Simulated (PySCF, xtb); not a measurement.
dichlorodifluoromethane (CCl2F2), SMILES FC(F)(Cl)Cl.

GFN2-xTB run with xtb at its own geometry gives an orbital gap of 6.06 eV and a dipole moment of 0.95 D.

The structure is a stationary point at PBE-D3(BJ)/def2-SVP.

What does PBE/def2-TZVP run with PySCF give? (Estimate from the structure and the level; the computed values follow.)

gap 5.88 eV (levels -7.94 and -2.06 eV), dipole 0.28 D.
